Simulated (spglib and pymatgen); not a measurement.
# NdInAu: one structure

The cell below is in an arbitrary setting: basis, origin, orientation and order of atoms are not standard.

```
NdInAu
1.0
   11.71688    -6.76474     4.15164
  -11.71688     6.76474     0.00000
    3.90563    -6.76474    -4.15164
Au In Nd
3 3 3
Direct
  0.92178   0.47444   0.84734
  0.92178   0.80777   0.84734
  0.42178   0.64110   0.84734
  0.66979   0.88911   0.59535
  0.66979   0.63712   0.59535
  0.42576   0.89707   0.35132
  0.83284   0.46322   0.25840
  0.59966   0.40792   0.02522
  0.83284   0.05216   0.25840
```

Task: Find the space group, the conventional cell and the occupied Wyckoff positions.

Result: Hexagonal, point group -6m2, Pearson symbol hP9; the primitive cell holds 9 atoms. Sites, in one of the equivalent choices of origin:

Space group P-62m (No. 189); a = 7.811 Å, b = 7.811 Å, c = 4.152 Å, α = 90.00°, β = 90.00°, γ = 120.00°

| atom | site | symmetry | x | y | z |
|---|---|---|---|---|---|
| Nd | 3g | m2m | 0.4111 | 0.4111 | 0.5000 |
| In | 3f | m2m | 0.0000 | 0.2520 | 0.0000 |
| Au | 1b | -62m | 0.0000 | 0.0000 | 0.5000 |
| Au | 2c | -6.. | 0.3333 | 0.6667 | 0.0000 |

Coordinates from mp-621362 of the Materials Project (computed, not measured). By spglib and pymatgen, symprec 0.01 Å.
